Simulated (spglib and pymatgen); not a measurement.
Space group P2₁2₁2₁ (No. 19); a = 6.843 Å, b = 7.707 Å, c = 17.940 Å, α = β = γ = 90.00°

```tsv
atom	site	symmetry	x	y	z
Cs	4a	1	0.0881	0.5339	0.3684
Tl	4a	1	0.4179	0.4635	0.1308
Br	4a	1	0.4264	0.1946	0.4544
Br	4a	1	0.4149	0.1763	0.0529
Br	4a	1	0.0803	0.1002	0.7415
Br	4a	1	0.0498	0.5302	0.1586
```

List the spots of the zero-order Laue zone for the beam along [111].

one of each Friedel pair, out to 0.51 1/Å (kinematic intensities, thin crystal, no double diffraction; above 0.5 % of the strongest):

```tsv
hkl	g (1/Å)	d (Å)	I (%)
0 1 -1	0.141	7.081	1.8
1 0 -1	0.156	6.394	4.0
1 -1 0	0.195	5.117	20
1 1 -2	0.225	4.445	0.7
0 2 -2	0.282	3.541	43
1 -2 1	0.303	3.300	7.2
2 -1 -1	0.325	3.081	17
1 2 -3	0.342	2.928	17
2 -2 0	0.391	2.559	17
0 3 -3	0.424	2.360	2.6
1 -3 2	0.430	2.323	3.6
2 2 -4	0.450	2.222	24
3 -1 -2	0.471	2.125	0.8
1 3 -4	0.472	2.120	5.5
2 -3 1	0.490	2.041	2.4
3 1 -4	0.509	1.966	100
```

Structure: Materials Project mp-573702, relaxed with DFT. By spglib and pymatgen, symprec 0.01 Å.
